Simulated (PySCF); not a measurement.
Ligand exchange on a metal centre used in film growth or etching (Hf OH-NH2). Isolated molecules, 0 K electronic values unless said otherwise. One relaxed conformer stands for each flexible species; it need not be the lowest.

Method: TPSSh-D3(BJ)/def2-TZVP // BP86-D3(BJ)/def2-SVP (PySCF). 

```tsv
species	HOMO (eV)	coordination number
0 of 4 OH replaced by NH2 ([Hf(OH)4])	-7.46	4
2 of 4 OH replaced by NH2 ([Hf(OH)2(NH2)2])	-5.87	4
3 of 4 OH replaced by NH2 ([Hf(OH)(NH2)3])	-5.87	…
4 of 4 OH replaced by NH2 ([Hf(NH2)4])	…	4
```

Question: Complete the blanks.

Answer: 
- 3 of 4 OH replaced by NH2 ([Hf(OH)(NH2)3]), coordination number: 4
- 4 of 4 OH replaced by NH2 ([Hf(NH2)4]), HOMO (eV): -5.88
